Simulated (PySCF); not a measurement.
Method: PBE0-D3(BJ)/def2-TZVPD run with PySCF. Isolated molecules, 0 K electronic values unless said otherwise. 

Reference species (SMILES): `[F][Al-][F]` (lower singlet) (charge -1, multiplicity 1).

```
Item     Value
----  --------
HOMO  -0.26 eV
```

Changed species: `[F][Al-][SiH3]` (lower singlet) (X = silyl, multiplicity 1; the reference has X = fluoro, multiplicity 1).

Question: What does the change do to the HOMO?

Answer: the HOMO hardly moves.
